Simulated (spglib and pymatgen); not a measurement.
Simulated powder pattern, Cu Kα, λ = 1.54184 Å (kinematic, ideal powder, no thermal factors, no anomalous dispersion; the 14 strongest lines at most, above 1 %, up to 2θ = 90°):

```
2θ (°)  I/Imax (%)
------  ----------
27.05           35
27.59          100
29.34           65
30.25           36
31.78           61
31.88           63
32.68           38
35.90           39
38.80           59
38.93           44
39.25           95
44.16           86
45.04           32
51.30           38
```

Question: Which structure gives this pattern?
A. La3AsBr3, I4₁32 (No. 214), a = b = c = 12.1933 Å, α = β = γ = 90.00°
B. La5ZnPb3, P6₃/mcm (No. 193), a = b = 9.8300 Å, c = 6.9362 Å, α = β = 90.00°, γ = 120.00°
C. ZnSnAs2, P-4m2 (No. 115), a = b = 4.1638 Å, c = 5.8305 Å, α = β = γ = 90.00°
D. La(ZnAs)3, Pnma (No. 62), a = 12.6237 Å, b = 4.1014 Å, c = 11.5522 Å, α = β = γ = 90.00°

Answer: D, La(ZnAs)3, Pnma (No. 62), a = 12.6237 Å, b = 4.1014 Å, c = 11.5522 Å, α = β = γ = 90.00°

Other candidates: La5ZnPb3, DFT-relaxed, Materials Project mp-1188901; La3AsBr3, DFT-relaxed, Materials Project mp-1211477; ZnSnAs2, DFT-relaxed, Materials Project mp-1215434.

Structure: Materials Project mp-866648, relaxed with DFT. By spglib and pymatgen, symprec 0.01 Å.
